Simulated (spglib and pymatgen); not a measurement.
```cif
data_Ge16Sc8V12
_chemical_formula_sum 'Sc8 V12 Ge16'
_space_group_name_H-M_alt 'Pnma'
_space_group_IT_number 62
_space_group_name_Hall '-P 2ac 2n'
_cell_length_a 6.62059
_cell_length_b 12.79301
_cell_length_c 6.79020
_cell_angle_alpha 90.000
_cell_angle_beta 90.000
_cell_angle_gamma 90.000
loop_
_atom_site_label
_atom_site_type_symbol
_atom_site_symmetry_multiplicity
_atom_site_Wyckoff_symbol
_atom_site_fract_x
_atom_site_fract_y
_atom_site_fract_z
_atom_site_occupancy
Sc1 Sc 8 d 0.00781 0.59395 0.17516 1
V1 V 4 c 0.33545 0.25000 0.01463 1
V2 V 8 d 0.15885 0.12665 0.33320 1
Ge1 Ge 4 c 0.19115 0.25000 0.64352 1
Ge2 Ge 4 c 0.46257 0.25000 0.37808 1
Ge3 Ge 8 d 0.32285 0.04273 0.04163 1
```

Task: How many optical modes are there at Γ, of which symmetry, and which show in IR and Raman spectra?

Result: Point group mmm, 36 atoms in the primitive cell, 108 modes. Γ = 15Ag + 12B1g + 15B2g + 12B3g + 12Au + 15B1u + 12B2u + 15B3u. Acoustic: B1u + B2u + B3u. IR active: 14B1u + 11B2u + 14B3u. Raman active: 15Ag + 12B1g + 15B2g + 12B3g. Silent: 12Au. (Labels as in phonopy's character tables, standard setting.)

Task: Can this crystal be polar, piezoelectric or chiral, and how many independent tensor components has it?

Result: 
```
Item                                                                                   Result
------------------------  -------------------------------------------------------------------
Point group                                                                               mmm
Centre of inversion                                                                       yes
Chiral (Sohncke) group                                                                     no
Spontaneous polarisation                                                            forbidden
Dielectric tensor                                       3 independent; non-zero ε11, ε22, ε33
Piezoelectric tensor                                                                 all zero
Elastic tensor            9 independent; non-zero C11, C12, C13, C22, C23, C33, C44, C55, C66
```

(Cartesian frame: a along x, b in the xy plane; Voigt indices.)

Structure: Materials Project mp-21719, relaxed with DFT. Analysis: spglib and pymatgen, 0.01 Å.
